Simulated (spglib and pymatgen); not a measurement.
Space group P6₃/mmc (No. 194); a = 8.4792 Å, b = 8.4792 Å, c = 21.3438 Å, α = 90.00°, β = 90.00°, γ = 120.00°

```
atom  site  symmetry       x       y       z
----  ----  --------  ------  ------  ------
Cs      4f       3m.  0.6667  0.3333  0.0766
Cs      2b      -6m2  0.0000  0.0000  0.2500
Sb      4f       3m.  0.3333  0.6667  0.1566
I      12k       .m.  0.1670  0.3340  0.0830
I       6h       mm2  0.5036  0.0072  0.2500
```

In the conventional cell, repeated periodically, the Cs atom at (0.6667, 0.3333, 0.0766) of the first cell is removed; no atom relaxes.

**Question.** Give the symmetry of the changed crystal and its independent sites.

**Answer.** Trigonal, point group 3m (order 6, from 24), Pearson symbol hP27. (No energy is implied.) Sites in one of the equivalent settings:

Space group P3m1 (No. 156); a = b = 8.4792 Å, c = 21.3438 Å, α = β = 90.00°, γ = 120.00°

| atom | site | symmetry | x | y | z |
|---|---|---|---|---|---|
| Cs | 1b | 3m. | 0.3333 | 0.6667 | 0.5766 |
| Cs | 1c | 3m. | 0.6667 | 0.3333 | 0.4234 |
| Cs | 1b | 3m. | 0.3333 | 0.6667 | 0.9234 |
| Cs | 1a | 3m. | 0.0000 | 0.0000 | 0.7500 |
| Cs | 1a | 3m. | 0.0000 | 0.0000 | 0.2500 |
| Sb | 1b | 3m. | 0.3333 | 0.6667 | 0.3434 |
| Sb | 1c | 3m. | 0.6667 | 0.3333 | 0.6566 |
| Sb | 1c | 3m. | 0.6667 | 0.3333 | 0.8434 |
| Sb | 1b | 3m. | 0.3333 | 0.6667 | 0.1566 |
| I | 3d | .m. | 0.3340 | 0.1670 | 0.5830 |
| I | 3d | .m. | 0.1670 | 0.3340 | 0.4170 |
| I | 3d | .m. | 0.1670 | 0.3340 | 0.0830 |
| I | 3d | .m. | 0.3340 | 0.1670 | 0.9170 |
| I | 3d | .m. | 0.0072 | 0.5036 | 0.7500 |
| I | 3d | .m. | 0.5036 | 0.0072 | 0.2500 |

Coordinates from mp-23029 of the Materials Project (computed, not measured). Worked out with spglib and pymatgen to 0.01 Å.
